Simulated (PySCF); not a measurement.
Al₄Li, SMILES [Al]12[Al]3[Al]4[Al]1[Li-]234 (connectivity only; charge and spin as stated), charge -1, multiplicity 1.

Geometry: ωB97X-D3(BJ)/def2-SVPD. The geometry has at least one imaginary mode, so it is a saddle point at that level.

These are ωB97X-D3(BJ)/def2-SVPD in PySCF values and carry that method's errors.

Frequencies are harmonic and unscaled.

Modes within 1.5 cm⁻¹ of each other (mostly degenerate sets) share a row, with their intensities summed.

```json
[
 {"mode": "1–2", "ν (cm⁻¹)": "160i", "IR (km/mol)": "7.4", "moving atoms (share of kinetic energy)": "Li 78 %, Al 22 %"},
 {"mode": "3", "ν (cm⁻¹)": "103", "IR (km/mol)": "0.0", "moving atoms (share of kinetic energy)": "Al 100 %"},
 {"mode": "4", "ν (cm⁻¹)": "123", "IR (km/mol)": "28.4", "moving atoms (share of kinetic energy)": "Li 81 %, Al 19 %"},
 {"mode": "5", "ν (cm⁻¹)": "139", "IR (km/mol)": "0.0", "moving atoms (share of kinetic energy)": "Al 100 %"},
 {"mode": "6–7", "ν (cm⁻¹)": "274", "IR (km/mol)": "17.9", "moving atoms (share of kinetic energy)": "Al 99 %"},
 {"mode": "8", "ν (cm⁻¹)": "318", "IR (km/mol)": "27.0", "moving atoms (share of kinetic energy)": "Al 87 %, Li 13 %"},
 {"mode": "9", "ν (cm⁻¹)": "360", "IR (km/mol)": "0.0", "moving atoms (share of kinetic energy)": "Al 100 %"}
]
```
